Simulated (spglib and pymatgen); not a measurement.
Space group Im-3m (No. 229); a = 10.268 Å, b = 10.268 Å, c = 10.268 Å, α = 90.00°, β = 90.00°, γ = 90.00°

| atom | site | symmetry | x | y | z |
|---|---|---|---|---|---|
| Zr | 12e | 4m.m | 0.0000 | 0.0000 | 0.2392 |
| Co | 2a | m-3m | 0.0000 | 0.0000 | 0.0000 |
| Cl | 24h | m.m2 | 0.0000 | 0.2476 | 0.2476 |
| Cl | 6b | 4/mm.m | 0.0000 | 0.0000 | 0.5000 |

**Question.** Do the factor-group analysis of the Γ-point phonons.

**Answer.** Point group m-3m, 22 atoms in the primitive cell, 66 modes. Γ = 2A1g + A2g + 3Eg + 3T1g + 3T2g + A2u + Eu + 8T1u + 4T2u. Acoustic: T1u. IR active: 7T1u. Raman active: 2A1g + 3Eg + 3T2g. Silent: A2g + 3T1g + A2u + Eu + 4T2u. (Labels as in phonopy's character tables, standard setting.)

The structure is the DFT-relaxed one (GGA, GGA+U or r2SCAN) of Materials Project entry mp-28734. Analysis: spglib and pymatgen, 0.01 Å.
